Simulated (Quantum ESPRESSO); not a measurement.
K2RbLuCl6, space group Fm-3m (No. 225):

```
K2LuRbCl6
1.0
    0.00000     5.67353     5.67353
    5.67353     0.00000     5.67353
    5.67353     5.67353     0.00000
K Rb Lu Cl
2 1 1 6
Direct
  0.75000   0.75000   0.75000
  0.25000   0.25000   0.25000
  0.50000   0.50000   0.50000
  0.00000   0.00000   0.00000
  0.77298   0.22702   0.22702
  0.22702   0.77298   0.77298
  0.22702   0.77298   0.22702
  0.77298   0.22702   0.77298
  0.22702   0.22702   0.77298
  0.77298   0.77298   0.22702
```
Geometry: a computed entry of the Materials Project; it was not checked against measured cells. It is K2RbLuCl6 in Fm-3m; whether this form has been observed was not checked. Stability against distortions was not tested. Forces on the atoms reach 0.25 eV/Å at this level. The run has no spin polarisation.

```json
[
 {"site": "K", "Wyckoff letter": "c", "site symmetry": "-43m"},
 {"site": "Rb", "Wyckoff letter": "b", "site symmetry": "m-3m"},
 {"site": "Lu", "Wyckoff letter": "a", "site symmetry": "m-3m"},
 {"site": "Cl", "Wyckoff letter": "e", "site symmetry": "4mm"}
]
```

Cores are frozen. Against all-electron runs on small test molecules, this scheme's |Vzz| missed by −3 to −9 % on Cl.

Where does symmetry force the field gradient to vanish or to be axial, and what does a PBE PAW density (pw.x of a modified build of Quantum ESPRESSO, JTH datasets) with the all-electron reconstruction of Petrilli and co-workers give?


```json
[
 {"site": "K", "by symmetry": "vanishes (cubic site)", "Vzz (a.u.)": "0", "η_Q": "–"},
 {"site": "Rb", "by symmetry": "vanishes (cubic site)", "Vzz (a.u.)": "0", "η_Q": "–"},
 {"site": "Lu", "by symmetry": "vanishes (cubic site)", "Vzz (a.u.)": "0", "η_Q": "–"},
 {"site": "Cl", "by symmetry": "axial, η = 0 (an axis of order 3 or more)", "Vzz (a.u.)": "0.335", "η_Q": "0.00"}
]
```
